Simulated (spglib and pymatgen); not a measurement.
## TlPd2Se3: a form to analyse

A powder of TlPd2Se3 is trigonal.

Simulated powder pattern, Cu Kα, λ = 1.54184 Å (kinematic, ideal powder, no thermal factors, no anomalous dispersion; the 18 strongest lines at most, above 1 %, up to 2θ = 90°):

```json
[
 {"2θ (°)": "13.78", "I/Imax (%)": "7.9"},
 {"2θ (°)": "14.89", "I/Imax (%)": "13"},
 {"2θ (°)": "20.34", "I/Imax (%)": "15"},
 {"2θ (°)": "23.99", "I/Imax (%)": "8.0"},
 {"2θ (°)": "28.35", "I/Imax (%)": "15"},
 {"2θ (°)": "31.65", "I/Imax (%)": "100"},
 {"2θ (°)": "33.18", "I/Imax (%)": "20"},
 {"2θ (°)": "40.10", "I/Imax (%)": "6.6"},
 {"2θ (°)": "41.36", "I/Imax (%)": "34"},
 {"2θ (°)": "48.38", "I/Imax (%)": "14"},
 {"2θ (°)": "49.12", "I/Imax (%)": "35"},
 {"2θ (°)": "52.30", "I/Imax (%)": "7.3"},
 {"2θ (°)": "59.62", "I/Imax (%)": "16"},
 {"2θ (°)": "60.24", "I/Imax (%)": "5.5"},
 {"2θ (°)": "60.57", "I/Imax (%)": "7.3"},
 {"2θ (°)": "66.11", "I/Imax (%)": "8.1"},
 {"2θ (°)": "80.78", "I/Imax (%)": "13"},
 {"2θ (°)": "86.59", "I/Imax (%)": "7.9"}
]
```

Problem. Assign Miller indices and find the cell.

Solution. Centring P, a = b = 7.419 Å, c = 5.951 Å, α = β = 90.00°, γ = 120.00°. Lines: 13.78° (1 0 -1 0), 14.89° (0001), 20.34° (0 1 -1 1)+(1 0 -1 1), 23.99° (1 1 -2 0), 28.35° (1 1 -2 1), 31.65° (2 0 -2 1)+(0 2 -2 1), 33.18° (0 1 -1 2)+(1 0 -1 2), 40.10° (1 2 -3 1)+(2 1 -3 1), 41.36° (0 2 -2 2)+(2 0 -2 2), 48.38° (1 2 -3 2)+(2 1 -3 2), 49.12° (2 2 -4 0), 52.30° (1 1 -2 3), 59.62° (0 4 -4 1)+(4 0 -4 1), 60.24° (2 1 -3 3)+(1 2 -3 3), 60.57° (3 1 -4 2)+(1 3 -4 2), 66.11° (4 0 -4 2)+(0 4 -4 2), 80.78° (4 2 -6 1)+(2 4 -6 1), 86.59° (2 4 -6 2)+(4 2 -6 2). The structure behind the pattern has space group P-3m1 (No. 164); the lines alone need not fix it.

Coordinates from mp-7038 of the Materials Project (computed, not measured). Analysis: spglib and pymatgen, 0.01 Å.
